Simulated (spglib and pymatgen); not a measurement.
The cell below is in an arbitrary setting: basis, origin, orientation and order of atoms are not standard.

```yaml
crystal:
  lattice:
    - [-0.18747, 6.69039, -0.77603]
    - [-5.92373, -2.97142, 1.21605]
    - [9.30274, 8.22513, 1.30970]
  atoms:
    - { symbol: Cr, position: [0.30190, 0.56021, 0.89648] }
    - { symbol: Cr, position: [0.05190, 0.81021, 0.39648] }
    - { symbol: O, position: [0.11875, 0.22806, 0.99447] }
    - { symbol: O, position: [0.52377, 0.82304, 0.49447] }
    - { symbol: O, position: [0.96674, 0.60665, 0.00977] }
    - { symbol: O, position: [0.48204, 0.66879, 0.78319] }
    - { symbol: O, position: [0.38706, 0.76377, 0.28319] }
    - { symbol: O, position: [0.83003, 0.54738, 0.79849] }
    - { symbol: O, position: [0.87176, 0.70163, 0.50977] }
    - { symbol: O, position: [0.23505, 0.14236, 0.29849] }
    - { symbol: Y, position: [0.80190, 0.06021, 0.89648] }
    - { symbol: Y, position: [0.55190, 0.31021, 0.39648] }
```

Find the space group, the conventional cell and the occupied Wyckoff positions.

Tetragonal, point group 4/m, Pearson symbol tI24; the primitive cell holds 12 atoms. Sites, in one of the equivalent choices of origin:

Space group I4₁/a, origin choice 1 (No. 88); a = 5.068 Å, b = 5.068 Å, c = 11.412 Å, α = 90.00°, β = 90.00°, γ = 90.00°

```
atom  site  symmetry       x       y       z
----  ----  --------  ------  ------  ------
Y       4b      -4..  0.0000  0.0000  0.5000
Cr      4a      -4..  0.0000  0.0000  0.0000
O      16f         1  0.2576  0.1444  0.0775
```

Coordinates from mp-555657 of the Materials Project (computed, not measured). By spglib and pymatgen, symprec 0.01 Å.
